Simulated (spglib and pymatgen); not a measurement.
```
CELL_PARAMETERS angstrom
     -1.63597     3.28853     3.76942
      1.63597    -3.28853     3.76942
      1.63597     3.28853    -3.76942
ATOMIC_POSITIONS crystal
  Dy 0.23354 0.23354 0.00000
  Dy 0.76646 0.76646 0.00000
  B  0.36591 0.00000 0.36591
  B  0.63409 0.00000 0.63409
  B  0.77334 0.50000 0.27334
  B  0.22666 0.50000 0.72666
  C  0.00000 0.50000 0.50000
```

### Question
Compute the reciprocal basis b1, b2, b3 (a_i·b_j = 2π δ_ij).

### Answer
rows in 1/Å:
```
0.0000  0.9553  0.8334
1.9203  0.0000  0.8334
1.9203  0.9553  0.0000
```

Zone volume 3.058 Å⁻³.

### Question
How many irreducible k-points remain of a Γ-centred 12×12×12 mesh, with time reversal?

### Answer
280 of 1728.

Coordinates from mp-568541 of the Materials Project (computed, not measured). (spglib and pymatgen; tolerance 0.01 Å.)
